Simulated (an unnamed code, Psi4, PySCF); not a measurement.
Gas-phase reaction in SMILES: [SiH2]=[SiH2] (Si2H4) → [SiH2]=[SiH2] (Si2H4) as doublet, charge -1 (an electron is taken up)

Quantity: adiabatic electron affinity (0 K, with zero-point energies), in eV. Positive where the reaction releases energy. Set-up: dispersion terms only where a functional's name holds one; 6-311+G** with 5d, 6d on Na to Ar in the unnamed code; no spin-orbit coupling; non-relativistic; frozen cores in correlated levels; UHF or UKS for open shells; 6-31G* and kin with 6d, 5d where marked. First-principles rows: single points at B3LYP-D3(BJ) geometries (unnamed code), with unscaled harmonic terms from B3LYP/6-31G* at its own minima. Sets without +, aug- or the D of def2-TZVPD hold no diffuse functions, which anions need. The Hartree-Fock reference of [SiH2]=[SiH2] (Si2H4) is unstable towards a lower, spin-broken solution. The spin state of an ion or metal species was assumed, not searched.

| level | program | adiabatic electron affinity (0 K, with zero-point energies) (eV) |
|---|---|---|
| HF/6-31G* | unnamed code | 0.71 |
| HF/6-311+G** | unnamed code | 0.86 |
| PBE/3-21G | unnamed code | 1.01 |
| PBE/6-31G* | unnamed code | 1.10 |
| PBE/def2-SVP | unnamed code | 1.08 |
| BLYP/6-31G* | unnamed code | 0.92 |
| BP86/def2-SVP | PySCF | 1.19 |
| B3LYP/6-31G* | unnamed code | 1.11 |
| B3LYP/6-31+G* | unnamed code | 1.34 |
| B3LYP/6-31G** | unnamed code | 1.09 |
| B3LYP/6-311+G** | unnamed code | 1.33 |
| wB97X-D/6-311+G** | Psi4 | 1.32 |
| MP2/6-311+G** | unnamed code | 0.83 |
| B3PW91/6-31G* (5d) | PySCF | 1.19 |
| wB97X-V/def2-TZVPD | unnamed code | 1.21 |

No value to compare with is used here. The 14 habitual levels span 0.71 (HF/6-31G*) to 1.34 eV (B3LYP/6-31+G*); wB97X-V/def2-TZVPD gives 1.21.

The levels are drawn from those run, B3LYP/6-31G* more often than the rest, none by its result; runs whose electronic state is in doubt are left out.
